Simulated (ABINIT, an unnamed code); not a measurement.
# Excitons of KHgF3 (Cmmm): kernels and approximations, part 2 of 2

Wanted: excitons and ε₂ of KHgF3 (Cmmm), with cost.

ABINIT 10.8.3 and the unnamed code; PBE and many-body steps on it, plane waves. Known limits of the many-body steps: not at the basis limit; d shell near the gap, gap tends to lie low; no spin-orbit coupling; coarse k mesh; bindings not settled in the k mesh.

So far. Step 8 (Dielectric constant by perturbation theory): The field response gives a mean ε∞ of 2.96, which the model screening below takes as its input. Step 10 (Empty states on the mesh, 4×4×4 mesh, 42 bands): On this mesh the gap is 0.724 eV.

## (11) Denser, shifted k mesh (4×4×4)

This step: Bethe-Salpeter equation on PBE with a scissors shift, plane waves, norm-conserving pseudopotentials.

File run.abi:

```
acell 3*1.0 Angstrom
rprim 
  3.100000000000 -3.140000000000 0.000000000000
  3.100000000000 3.140000000000 0.000000000000
  0.000000000000 0.000000000000 4.405000000000
ntypat 3
znucl 19 80 9
natom 5
typat 1 2 3 3 3
xred 
  0.000000000000 0.000000000000 0.500000000000
  0.500000000000 0.500000000000 0.000000000000
  0.500000000000 0.500000000000 0.500000000000
  0.500000000000 0.000000000000 0.000000000000
  0.000000000000 0.500000000000 0.000000000000
pp_dirpath "pseudos"
pseudos "K.upf, Hg.upf, F.upf"
ecut 36
ngkpt 4 4 4
nshiftk 1
shiftk 0.11 0.21 0.31
kptopt 3
chksymbreak 0
istwfk *1
occopt 1
irdwfk 1
optdriver 99
bs_calctype 1
mbpt_sciss 1.791 eV
bs_loband 13
nband 27
bs_exchange_term 1
bs_coulomb_term 21
bs_coupling 0
bs_algorithm 2
bs_freq_mesh 0 12 0.1 eV
zcut 0.15 eV
ecuteps 3
ecutwfn 18
inclvkb 2
mdf_epsinf 2.96
irdden 1
bs_haydock_niter 300
bs_haydock_tol -0.02 0
indata_prefix "in"
outdata_prefix "out"
tmpdata_prefix "tmp"
```

Started as:

```bash
$ OMP_NUM_THREADS=1 mpirun -n 4 abinit run.abi > log
```

Numbers from this step:

```yaml
direct_gap_of_the_transition_levels: 5.505 eV
transitions_in_the_window: 1664
coulomb_term_of_one_mesh_cell: 0.7844 eV
```

Mean over the three Cartesian directions of q; broadening 0.15 eV; transition window only. Limits: finite bands, cutoff and mesh; d shell near the gap, gap tends to lie low; no spin-orbit coupling; exciton not shown settled in the k mesh. Table of ε₂ by photon energy; read off at these points:

```csv
photon energy (eV),BSE,no electron-hole interaction,"Kohn-Sham, no shift"
0.000,0,0,0
0.250,0.003,0.00128,0.00348
0.500,0.00607,0.00263,0.00713
0.750,0.00933,0.00397,0.0110
1.000,0.0129,0.0054,0.0154
1.250,0.0170,0.00695,0.0205
1.500,0.0217,0.00863,0.0266
1.750,0.0275,0.0105,0.0343
2.000,0.0344,0.0126,0.0442
2.250,0.0435,0.0151,0.0581
2.500,0.0553,0.0180,0.0778
2.750,0.0717,0.0215,0.109
3.000,0.0951,0.0257,0.163
3.250,0.132,0.0311,0.278
3.500,0.192,0.0379,0.595
3.750,0.308,0.0471,1.89
4.000,0.563,0.0596,3.14
4.200,1.11,0.0736,3.52
4.250,1.42,0.0780,3.37
4.500,5.57,0.106,3.06
4.600,8.58,0.122,2.98
4.750,6.09,0.156,2.80
5.000,3.67,0.252,1.91
5.250,2.12,0.526,1.41
5.500,1.78,1.57,1.30
5.750,1.21,3.03,1.37
5.900,1.02,3.55,1.18
6.000,0.950,3.50,1.04
6.250,0.761,3.09,0.842
6.500,0.761,2.95,0.886
6.750,0.673,2.02,0.783
7.000,0.484,1.51,0.860
7.250,0.440,1.28,0.593
7.500,0.409,1.40,0.403
7.750,0.322,1.10,0.365
8.000,0.276,0.817,0.411
8.250,0.253,0.901,0.387
8.500,0.212,0.791,0.383
8.750,0.239,0.850,0.352
9.000,0.319,0.634,0.407
9.250,0.327,0.426,0.557
9.500,0.252,0.354,0.780
9.750,0.295,0.413,0.704
10.000,0.521,0.381,0.512
10.250,0.650,0.393,0.415
10.500,0.531,0.350,0.212
10.750,0.425,0.395,0.146
11.000,0.309,0.518,0.188
11.250,0.217,0.749,0.242
11.500,0.137,0.746,0.345
11.750,0.166,0.532,0.390
```

## (12) Empty states on the mesh, 4×4×4 mesh, 42 bands

This step: DFT, PBE, plane waves, norm-conserving pseudopotentials.

run.abi, as its differences from that of step 11:

```diff
@@ -23,23 +23,10 @@
 chksymbreak 0
+iscf -2
+irdden 1
 istwfk *1
-occopt 1
-irdwfk 1
-optdriver 99
-bs_calctype 1
-mbpt_sciss 1.791 eV
-bs_loband 13
-nband 27
-bs_exchange_term 1
-bs_coulomb_term 21
-bs_coupling 0
-bs_algorithm 2
-bs_freq_mesh 0 12 0.1 eV
-zcut 0.15 eV
-ecuteps 3
-ecutwfn 18
-inclvkb 2
-mdf_epsinf 2.96
-irdden 1
-bs_haydock_niter 300
-bs_haydock_tol -0.02 0
+nband 42
+nbdbuf 4
+tolwfr 1e-09
+nstep 60
+prtvol 0
 indata_prefix "in"
```

This step gave:

* gap: 0.7241 eV
* k of the valence top: -0.4725, -0.4475, -0.4225
* k of the conduction bottom: 0.0275, 0.0525, 0.0775
* least direct gap: 3.714 eV
* k points computed: 64
* lowest point of the top converged band, above the valence top: 12.06 eV

On this mesh the gap is 0.724 eV.

## (13) Denser, shifted k mesh (4×4×4)

This step: Bethe-Salpeter equation on PBE with a scissors shift, plane waves, norm-conserving pseudopotentials.

run.abi, as its differences from that of step 12:

```diff
@@ -23,10 +23,23 @@
 chksymbreak 0
-iscf -2
+istwfk *1
+occopt 1
+irdwfk 1
+optdriver 99
+bs_calctype 1
+mbpt_sciss 1.791 eV
+bs_loband 13
+nband 27
+bs_exchange_term 1
+bs_coulomb_term 21
+bs_coupling 0
+bs_algorithm 2
+bs_freq_mesh 0 12 0.1 eV
+zcut 0.15 eV
+ecuteps 3
+ecutwfn 18
+inclvkb 2
+mdf_epsinf 2.96
 irdden 1
-istwfk *1
-nband 42
-nbdbuf 4
-tolwfr 1e-09
-nstep 60
-prtvol 0
+bs_haydock_niter 300
+bs_haydock_tol -0.02 0
 indata_prefix "in"
```

This step gave:

| Quantity | Value |
| --- | --- |
| direct gap of the transition levels | 5.505 eV |
| transitions in the window | 1664 |
| Coulomb term of one mesh cell | 0.7844 eV |

## (14) Screening cutoff above the file's

run.abi, as its differences from that of step 13:

```diff
@@ -18,6 +18,6 @@
 ecut 36
-ngkpt 4 4 4
+ngkpt 2 2 2
 nshiftk 1
-shiftk 0.11 0.21 0.31
-kptopt 3
+shiftk 0 0 0
+kptopt 1
 chksymbreak 0
@@ -29,17 +29,14 @@
 mbpt_sciss 1.791 eV
-bs_loband 13
+bs_loband 24
 nband 27
 bs_exchange_term 1
-bs_coulomb_term 21
+bs_coulomb_term 11
 bs_coupling 0
-bs_algorithm 2
-bs_freq_mesh 0 12 0.1 eV
+bs_algorithm 1
+bs_freq_mesh 0 8 0.05 eV
 zcut 0.15 eV
-ecuteps 3
+ecuteps 10.8
 ecutwfn 18
 inclvkb 2
-mdf_epsinf 2.96
-irdden 1
-bs_haydock_niter 300
-bs_haydock_tol -0.02 0
+irdscr 1
 indata_prefix "in"
```

The run ended normally, though the input holds a fault or crude settings.

The fault put into this input: screening cutoff above the file's.

## (15) The runs together

```csv
run,mesh,transitions,broadening (eV),direct gap (eV),lowest state (eV),binding (eV),mesh cell's term (eV),tallest peak (eV),height
excitons,2×2×2,224,0.15,5.424,3.749,1.674,1.799,3.80,4.74
triplet (no exchange term),2×2×2,128,0.15,5.424,3.722,1.701,1.799,-,-
beyond Tamm-Dancoff,2×2×2,128,0.15,5.424,3.750,1.674,1.799,3.80,4.47
model screening,2×2×2,224,0.15,5.424,-,-,1.569,4.00,4.88
"denser, shifted k mesh (4×4×4)",4×4×4,1664,0.15,5.505,-,-,0.784,4.60,8.58
"denser, shifted k mesh (4×4×4)",4×4×4,1664,0.15,5.505,-,-,0.784,4.60,8.58
```

## (16) Summary of results

* excitons: lowest state 3.749 eV (not settled in the k mesh)
* triplet (no exchange term): lowest state 3.722 eV (not settled in the k mesh)
* beyond Tamm-Dancoff: lowest state 3.750 eV (not settled in the k mesh)
* model screening: tallest peak 4.0 eV
* denser, shifted k mesh (4×4×4): tallest peak 4.6 eV
* denser, shifted k mesh (4×4×4): tallest peak 4.6 eV

On the 2×2×2 mesh the lowest exciton lies at 3.749 eV, 1.674 eV below the direct gap; one cell of the mesh carries a screened Coulomb term of 1.80 eV by a cubic estimate, rough for this lattice, so this binding is not shown settled. The rigid shift leaves the direct gap −0.77 eV from the G0W0 value, so all exciton energies with it are off by about as much; bindings are little touched. Triplet (no exchange term), against «excitons (2×2×2)»: the lowest state moves by −0.027 eV (keys changed: bs_loband, bs_exchange_term and bs_freq_mesh). Triplets are dark. Beyond Tamm-Dancoff, against «excitons (2×2×2)»: the lowest state stays within 0.01 eV (keys changed: bs_loband, bs_coupling and bs_freq_mesh). Model screening, against «excitons (2×2×2)»: the tallest peak goes from 3.80 eV to 4.00 eV (keys changed: bs_coulomb_term, bs_algorithm, irdscr, mdf_epsinf, irdden, bs_haydock_niter and bs_haydock_tol). Denser, shifted k mesh (4×4×4), against «model screening (2×2×2)»: the tallest peak goes from 4.00 eV to 4.60 eV (keys changed: ngkpt, shiftk, kptopt, bs_loband, bs_freq_mesh, ecuteps and the band window). Denser, shifted k mesh (4×4×4), against «denser, shifted k mesh (4×4×4)»: the tallest peak stays. For «beyond Tamm-Dancoff» the program prints the energy to 0.01 eV alone, so further digits and smaller shifts mean nothing. A rigid shift treats all transitions alike. In the G0W0 table the openings from the upper filled bands to the empty bands at the same k run from +2.21 to +2.88 eV (median +2.58), where the shift is +1.79 eV, so peaks stand off by such differences. Lines within a few meV of each other can be one level split by numerical noise, or distinct levels. Screening is static and electronic alone, and only transitions inside the band window count. The 2×2×2 mesh is coarse for this cell, which bears on the long-range parts of exchange and screening. A d shell, filled or nearly so, lies near the gap. One-shot GW converges very slowly in bands there, not always from below, and on a semilocal start the gap tends to come out low; starts rich in exact exchange can overshoot instead. The many-body steps are scalar-relativistic: spin-orbit coupling is not in them.

[Paths, hosts, dates, memory and timing lines, banners, echoed tables and standing remarks are left out of the program output.]

[Logs are printed without paths, hosts, clocks, repeated set-up lines and the standing remarks that a program may print on its own settings, such as how far it seeks lower states.]

[Runs of the session that timed out or met a known fault of the program may be left out.]

[Hosts, paths, dates, database ids (printed as entryN), source tags and the programs' standing remarks are cut or masked in the printed files.]

[G0W0 gaps are taken among the corrected bands and points alone; a level outside them can change the order at an edge.]

[Where the unnamed code stands beside ABINIT at settings called matched, ABINIT's density can come from a denser mesh and the files from another edition; pairs whose starting gaps differed by over 0.03 eV were left out, so agreement reads better than it is.]
